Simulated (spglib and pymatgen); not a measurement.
Mn(AsO3)2 structure problem

```yaml
crystal:
  lattice:
    - [4.81297, 0.00000, 0.00000]
    - [-2.40648, 4.16815, 0.00000]
    - [0.00000, 0.00000, 4.68151]
  atoms:
    - { symbol: Mn, position: [0.00000, 0.00000, 0.00000] }
    - { symbol: As, position: [0.66667, 0.33333, 0.50000] }
    - { symbol: As, position: [0.33333, 0.66667, 0.50000] }
    - { symbol: O, position: [0.00000, 0.36805, 0.71753] }
    - { symbol: O, position: [0.00000, 0.63195, 0.28247] }
    - { symbol: O, position: [0.63195, 0.63195, 0.71753] }
    - { symbol: O, position: [0.36805, 0.36805, 0.28247] }
    - { symbol: O, position: [0.36805, 0.00000, 0.71753] }
    - { symbol: O, position: [0.63195, 0.00000, 0.28247] }
```

Task: Compute the reciprocal basis b1, b2, b3 (a_i·b_j = 2π δ_ij).

Result: rows in 1/Å:
```
1.3055  0.7537  0.0000
0.0000  1.5074  0.0000
0.0000  0.0000  1.3421
```

Zone volume 2.641 Å⁻³.

Task: How many irreducible k-points remain of a Γ-centred 6×6×5 mesh, with time reversal?

Result: 27 of 180.

Coordinates from mp-19409 of the Materials Project (computed, not measured). Worked out with spglib and pymatgen to 0.01 Å.
